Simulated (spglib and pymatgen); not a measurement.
**Rb2NbAgS4: one structure**

The cell below is in an arbitrary setting: basis, origin, orientation and order of atoms are not standard.

```cif
data_Ag2Nb2Rb4S8
_chemical_formula_sum 'Ag2 Nb2 Rb4 S8'
_space_group_name_H-M_alt 'P 1'
_space_group_IT_number 1
_cell_length_a 12.41543
_cell_length_b 18.68372
_cell_length_c 15.15624
_cell_angle_alpha 23.055
_cell_angle_beta 150.077
_cell_angle_gamma 131.644
loop_
_space_group_symop_operation_xyz
  'x, y, z'
loop_
_atom_site_label
_atom_site_type_symbol
_atom_site_fract_x
_atom_site_fract_y
_atom_site_fract_z
_atom_site_occupancy
Ag1 Ag 0.74452 0.81669 0.23117 1
Ag2 Ag 0.99452 0.56669 0.23117 1
Nb1 Nb 0.24452 0.31669 0.23117 1
Nb2 Nb 0.49452 0.06669 0.23117 1
Rb1 Rb 0.70746 0.49571 0.87313 1
Rb2 Rb 0.78158 0.13767 0.58921 1
Rb3 Rb 0.03158 0.88767 0.58921 1
Rb4 Rb 0.95746 0.24571 0.87313 1
S1 S 0.97497 0.89446 0.77257 1
S2 S 0.34791 0.12764 0.91233 1
S3 S 0.44419 0.80880 0.55001 1
S4 S 0.39113 0.25574 0.55001 1
S5 S 0.52803 0.94752 0.77257 1
S6 S 0.76407 0.48892 0.68977 1
S7 S 0.29485 0.57458 0.91233 1
S8 S 0.21101 0.43586 0.68977 1
```

Problem. What is the symmetry of this crystal? Give space group, standard cell and sites.

Solution. Orthorhombic, point group mmm, Pearson symbol oF64; the primitive cell holds 16 atoms. Sites, in one of the equivalent choices of origin:

Space group Fddd, origin choice 1 (No. 70); a = 5.982 Å, b = 13.962 Å, c = 24.100 Å, α = 90.00°, β = 90.00°, γ = 90.00°

| atom | site | symmetry | x | y | z |
|---|---|---|---|---|---|
| Rb | 16g | ..2 | 0.0000 | 0.0000 | 0.1790 |
| Nb | 8a | 222 | 0.0000 | 0.0000 | 0.0000 |
| Ag | 8b | 222 | 0.5000 | 0.5000 | 0.5000 |
| S | 32h | 1 | 0.0349 | 0.1515 | 0.3056 |

Coordinates from mp-14636 of the Materials Project (computed, not measured). By spglib and pymatgen, symprec 0.01 Å.
